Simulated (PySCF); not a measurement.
Vertical excitations of a molecule C₃H₅BO₂ from TDDFT-PBE/def2-SVPD in PySCF, as energy in eV (oscillator strength): 5.22 (0.000), 5.80 (0.054), 5.99 (0.025), 6.06 (0.002), 6.36 (0.000), 6.62 (0.004), 6.75 (0.000), 6.88 (0.053), 7.04 (0.197), 7.16 (0.001). Lowest triplet (TDA): 4.54 eV. Geometry: PBE-D3(BJ)/def2-SVP. One conformer was computed; it need not be the lowest.

Task: Which molecule gave these data?
(A) CB1OCC1=O
(B) CC#CB(O)O
(C) CB1COC1=O
(D) CB1CC(=O)O1

Result: B, CC#CB(O)O
